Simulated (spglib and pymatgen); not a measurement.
# LaCeAl₄ in F-43m

Space group F-43m (No. 216); a = b = c = 8.028 Å, α = β = γ = 90.00°

```csv
atom,site,symmetry,x,y,z
La,4a,-43m,0.0000,0.0000,0.0000
Ce,4d,-43m,0.7500,0.7500,0.7500
Al,16e,.3m,0.3753,0.3753,0.3753
```

Q: Expand the sites to the full conventional cell.

A: 24 atoms, in fractional coordinates:

```json
[
 {"atom": "La", "x": "0.0000", "y": "0.0000", "z": "0.0000"},
 {"atom": "La", "x": "0.0000", "y": "0.5000", "z": "0.5000"},
 {"atom": "La", "x": "0.5000", "y": "0.0000", "z": "0.5000"},
 {"atom": "La", "x": "0.5000", "y": "0.5000", "z": "0.0000"},
 {"atom": "Ce", "x": "0.2500", "y": "0.2500", "z": "0.7500"},
 {"atom": "Ce", "x": "0.2500", "y": "0.7500", "z": "0.2500"},
 {"atom": "Ce", "x": "0.7500", "y": "0.2500", "z": "0.2500"},
 {"atom": "Ce", "x": "0.7500", "y": "0.7500", "z": "0.7500"},
 {"atom": "Al", "x": "0.1247", "y": "0.1247", "z": "0.3753"},
 {"atom": "Al", "x": "0.1247", "y": "0.3753", "z": "0.1247"},
 {"atom": "Al", "x": "0.1247", "y": "0.6247", "z": "0.8753"},
 {"atom": "Al", "x": "0.1247", "y": "0.8753", "z": "0.6247"},
 {"atom": "Al", "x": "0.3753", "y": "0.1247", "z": "0.1247"},
 {"atom": "Al", "x": "0.3753", "y": "0.3753", "z": "0.3753"},
 {"atom": "Al", "x": "0.3753", "y": "0.6247", "z": "0.6247"},
 {"atom": "Al", "x": "0.3753", "y": "0.8753", "z": "0.8753"},
 {"atom": "Al", "x": "0.6247", "y": "0.1247", "z": "0.8753"},
 {"atom": "Al", "x": "0.6247", "y": "0.3753", "z": "0.6247"},
 {"atom": "Al", "x": "0.6247", "y": "0.6247", "z": "0.3753"},
 {"atom": "Al", "x": "0.6247", "y": "0.8753", "z": "0.1247"},
 {"atom": "Al", "x": "0.8753", "y": "0.1247", "z": "0.6247"},
 {"atom": "Al", "x": "0.8753", "y": "0.3753", "z": "0.8753"},
 {"atom": "Al", "x": "0.8753", "y": "0.6247", "z": "0.1247"},
 {"atom": "Al", "x": "0.8753", "y": "0.8753", "z": "0.3753"}
]
```

Structure: Materials Project mp-1222920, relaxed with DFT. Worked out with spglib and pymatgen to 0.01 Å.
